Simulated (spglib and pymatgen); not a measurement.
```cif
data_B4Mn4
_chemical_formula_sum 'Mn4 B4'
_space_group_name_H-M_alt 'Pnma'
_space_group_IT_number 62
_space_group_name_Hall '-P 2ac 2n'
_cell_length_a 5.48050
_cell_length_b 2.95824
_cell_length_c 4.10796
_cell_angle_alpha 90.000
_cell_angle_beta 90.000
_cell_angle_gamma 90.000
loop_
_atom_site_label
_atom_site_type_symbol
_atom_site_symmetry_multiplicity
_atom_site_Wyckoff_symbol
_atom_site_fract_x
_atom_site_fract_y
_atom_site_fract_z
_atom_site_occupancy
Mn1 Mn 4 c 0.17491 0.25000 0.87724 1
B1 B 4 c 0.03384 0.25000 0.38378 1
```

Question: Do the factor-group analysis of the Γ-point phonons.

Answer: Point group mmm, 8 atoms in the primitive cell, 24 modes. Γ = 4Ag + 2B1g + 4B2g + 2B3g + 2Au + 4B1u + 2B2u + 4B3u. Acoustic: B1u + B2u + B3u. IR active: 3B1u + B2u + 3B3u. Raman active: 4Ag + 2B1g + 4B2g + 2B3g. Silent: 2Au. (Labels as in phonopy's character tables, standard setting.)

Coordinates from mp-8365 of the Materials Project (computed, not measured). By spglib and pymatgen, symprec 0.01 Å.
